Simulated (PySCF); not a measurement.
Gas-phase reaction: 4 GaH3 + 3 C4H8 (trans-2-butene) → 4 Ga(CH3)3

Energies from PySCF, thermal terms from the rigid-rotor harmonic-oscillator model, ideal gas at 1 bar. † marks an energy on the PBE0/def2-TZVP geometry and frequencies; other levels use their own. MP2 and CCSD(T) freeze the core. 6-31G* has spherical d functions here. All species are closed-shell singlets. Ga: all electrons, no relativistic terms. GaH3: computed as isolated molecules; such fragments, hydroxides, amides, oligomers or adducts are transient or little studied in the gas. MP2 isn't extrapolated to the basis-set limit. CCSD(T) isn't extrapolated to the basis-set limit.

CCSD(T)/def2-SVP† gives ΔH°(298 K) = -481 kJ.

**Question.** What do MP2/def2-TZVPP†, HF/6-31G*, LDA/def2-TZVP† give?

**Answer.** MP2/def2-TZVPP†: -681 kJ; HF/6-31G*: -421 kJ; LDA/def2-TZVP†: -642 kJ. For scale, ΔH°(298 K) is -481 kJ at this level, -588 kJ at ωB97M-V/def2-TZVP†, and runs from -681 to -421 kJ over the 18 levels computed.
